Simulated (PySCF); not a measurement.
Si(H)2(vinyl)2 (C₄H₈Si), SMILES C=C[SiH2]C=C. Heavy atoms are numbered as in [SiH2:1]([CH:2]=[CH2:3])[CH:4]=[CH2:5]. Hydrogens are named by the atom that carries them.

Coordinates come from a ωB97X-D3(BJ)/def2-SVP optimisation. One conformer was computed; it need not be the lowest.

Level of theory: PBE/pcSseg-1 (PySCF).

GIAO shieldings, no solvent; atoms alike by connectivity are averaged. δ = σ(ref) − σ: ²⁹Si against TMS (σ = 335.4 ppm); ¹³C against TMS (σ = 182.0 ppm); ¹H against TMS (σ = 31.49 ppm), references at their B3LYP-D3(BJ)/def2-TZVP geometries, non-relativistic.

```tsv
nucleus	atoms	count	δ (ppm)
²⁹Si	Si1 (SiH2)	1	-31.9
¹³C	C3 (CH2)	2	145.6
¹³C	C2 (CH)	2	143.0
¹H	H on C2	2	6.64
¹H	H on C3	4	6.60
¹H	H on Si1	2	4.87
```
